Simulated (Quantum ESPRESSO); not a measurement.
Field gradients of K2NaYCl6 from the PAW reconstruction of the field gradient on a scalar-relativistic PBE ground state (a modified build of Quantum ESPRESSO, JTH datasets). The input of pw.x:

```
&CONTROL
  calculation = 'scf'
  prefix = 'x'
  pseudo_dir = './pseudo'
  outdir = './out'
  tprnfor = .true.
/
&SYSTEM
  ibrav = 0
  nat = 10
  ntyp = 4
  ecutwfc = 60
  ecutrho = 240
  occupations = 'fixed'
  nbnd = 44
/
&ELECTRONS
  conv_thr = 1e-11
/
ATOMIC_SPECIES
K 39.098 K.GGA_PBE-JTH.UPF
Na 22.990 Na.GGA_PBE-JTH.UPF
Y 88.906 Y.GGA_PBE-JTH.UPF
Cl 35.450 Cl.GGA_PBE-JTH.UPF
CELL_PARAMETERS angstrom
    0.000000000000     5.366140000000     5.366140000000
    5.366140000000     0.000000000000     5.366140000000
    5.366140000000     5.366140000000     0.000000000000
ATOMIC_POSITIONS crystal
K      0.750000000000     0.750000000000     0.750000000000
K      0.250000000000     0.250000000000     0.250000000000
Na     0.500000000000     0.500000000000     0.500000000000
Y     -0.000000000000    -0.000000000000     0.000000000000
Cl     0.754870000000     0.245130000000     0.245130000000
Cl     0.245130000000     0.754870000000     0.754870000000
Cl     0.245130000000     0.754870000000     0.245130000000
Cl     0.754870000000     0.245130000000     0.754870000000
Cl     0.245130000000     0.245130000000     0.754870000000
Cl     0.754870000000     0.754870000000     0.245130000000
K_POINTS automatic
4 4 4 0 0 0
```
Geometry: a computed entry of the Materials Project; it was not checked against measured cells. It is K2NaYCl6 in Fm-3m; whether this form has been observed was not checked. Stability against distortions was not tested. The run has no spin polarisation.

Vzz is the sum of three terms, each taken along its main axis: the smooth valence density, the ions (nucleus and frozen core) with the augmentation charges of all other spheres, and the all-electron minus smooth density in the atom's own sphere. The split hangs on the datasets.  Cores are frozen. Against all-electron runs on small test molecules, this scheme's |Vzz| missed by −3 to −9 % on Cl.

```csv
site,smooth valence density,ions and other spheres,own sphere,Vzz (a.u.)
"Cl (atoms 5, 6, 7, 8, 9, 10)",-0.225,0.242,___,___
```

What belongs in the gaps?


- Cl (atoms 5, 6, 7, 8, 9, 10), own sphere: 0.327
- Cl (atoms 5, 6, 7, 8, 9, 10), Vzz (a.u.): 0.344
